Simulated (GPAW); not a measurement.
Worked example: relaxation of cell and atoms of CsAu (Pm-3m, 2 atoms in the cell) in GPAW.

Computed with PBEsol, GPAW PAW datasets PBEsol (made by gpaw-setup) (plane waves; GPAW).

```yaml
crystal:
  lattice:
    - [4.18306, 0.00000, 0.00000]
    - [0.00000, 4.18306, 0.00000]
    - [0.00000, 0.00000, 4.18306]
  atoms:
    - { symbol: Cs, position: [0.00000, 0.00000, 0.00000] }
    - { symbol: Au, position: [0.50000, 0.50000, 0.50000] }
```

Reference input (self-consistent single point, DFT PBEsol, plane waves, GPAW PAW datasets PBEsol (made by gpaw-setup)): mode = pw; ecut = 600 eV; xc = PBEsol; kpts = 6 6 6; mesh shift (steps) = 0 0 0; occupations.name = fermi-dirac; occupations.width = 0.05 eV; nbands = -6; convergence.forces = 0.001 eV/Å; convergence.bands = -4; symmetry.symmorphic = false; symmetry.tolerance = 0.0005. This run's input differs from it in these lines:

```diff
@@ -1,2 +1,4 @@
 from ase import Atoms
+from ase.filters import FrechetCellFilter
+from ase.optimize import BFGS
 from ase.units import GPa
@@ -17,3 +19,3 @@
             nbands=-6,
-            convergence={'forces': 0.001, 'bands': -4},
+            convergence={'forces': 0.001, 'density': 1e-05, 'bands': -4},
             symmetry={'symmorphic': False, 'tolerance': 0.0005},
@@ -23,2 +25,10 @@
 atoms.calc = calc
+
+target = FrechetCellFilter(atoms)
+
+opt = BFGS(target, logfile='-')
+converged = opt.run(fmax=0.02, steps=40)
+print('Relaxation converged:', converged)
+print('Cell:', atoms.cell.cellpar().round(4))
+print(atoms.get_scaled_positions().round(5))
```

Output, abridged:

```
     iter     time        total  log10-change:
                         energy   eigst   dens  force
iter:   1 --:--:--    -5.495862   +0.12
iter:   2 --:--:--    -5.448924   -0.82  -1.27
iter:   3 --:--:--    -5.171167   -1.31  -1.30
iter:   4 --:--:--    -5.151652   -2.23  -1.87
iter:   5 --:--:--    -5.144812   -3.47  -1.95
iter:   6 --:--:--    -5.132613   -1.99  -1.97
iter:   7 --:--:--    -5.135789   -3.22  -2.23
iter:   8 --:--:--    -5.127945c  -3.35  -2.17
iter:   9 --:--:--    -5.125697   -3.58  -2.40
iter:  10 --:--:--    -5.125803c  -3.94  -2.92
iter:  11 --:--:--    -5.125630c  -4.77  -3.17
iter:  12 --:--:--    -5.125632c  -5.72  -4.01
iter:  13 --:--:--    -5.125630c  -6.86  -4.17
iter:  14 --:--:--    -5.125630c  -8.69c -4.22
iter:  15 --:--:--    -5.125631c  -6.96  -4.23
iter:  16 --:--:--    -5.125630c  -6.47  -4.26
iter:  17 --:--:--    -5.125631c  -6.61  -4.22
iter:  18 --:--:--    -5.125631c  -7.97c -4.33
iter:  19 --:--:--    -5.125630c  -7.05  -4.42
iter:  20 --:--:--    -5.125630c  -8.73c -4.93
iter:  21 --:--:--    -5.125630c  -7.54c -4.95
iter:  22 --:--:--    -5.125630c  -7.59c -4.75
iter:  23 --:--:--    -5.125630c  -9.32c -5.61c
iter:  24 --:--:--    -5.125630c  -9.61c -5.62c -23.30c
Converged after 24 iterations.

Dipole moment: (-0.000000, -0.000000, -0.000000) |e|*Ang

Energy contributions relative to reference atoms: (reference = -728170.725175)

Kinetic:         -8.429577
Potential:       +7.365932
External:        +0.000000
XC:              -4.144112
Entropy (-ST):   -0.000008
Local:           +0.082131
SIC:             +0.000000
--------------------------
Free energy:     -5.125634
Extrapolated:    -5.125630

Showing only first 2 kpts
 Kpt  Band  Eigenvalues  Occupancy
  0     8      2.48528    2.00000
  0     9      2.48528    2.00000
  0    10      8.68033    0.00000
  0    11      8.68033    0.00000

  1     8      2.49328    2.00000
  1     9      2.49479    2.00000
  1    10      8.42279    0.00000
  1    11      8.66709    0.00000

Fermi level: 5.11434

Gap: 0.745 eV
Transition (v -> c):
   [... lines left out ...]
Direct gap: 1.306 eV
   [... lines left out ...]
     0.000000     0.000000     0.000370

Forces in eV/Ang:
  0 Cs    0.00000    0.00000    0.00000
  1 Au    0.00000    0.00000    0.00000

      Step     Time          Energy          fmax
BFGS:    0 --:--:--       -5.125634        0.013557
Relaxation converged: True
Cell: [ 4.1831  4.1831  4.1831 90.     90.     90.    ]
[[0.  0.  0. ]
 [0.5 0.5 0.5]]
Energy (eV): -5.12563
Stress (GPa, Voigt): [0.0594 0.0594 0.0594 0.     0.     0.    ]
```

The run converged. GPAW prints stress with tension positive. 

Summary of the result:
* **Free energy E − TS (from the program's reference atoms)**: -5.1256 eV
* **Top of the valence band (on the code's own zero)**: 4.77 eV
* **Gap on the k-point mesh**: 0.74 eV
* **Pressure**: -0.06 GPa
* **Final cell**: a = b = c = 4.1831 Å, α = β = γ = 90.00°
* **Final volume per atom**: 36.60 Å³
* **Relaxation steps**: 0

The starting cell comes from a database of computed structures (which also holds hypothetical and non-ambient phases and stackings), without a prior relaxation at this level. Its lattice was rescaled by a random factor within 2.5 % of one. Spin-orbit coupling is off. The relaxation keeps the symmetry of its start, so its end need not be a minimum.
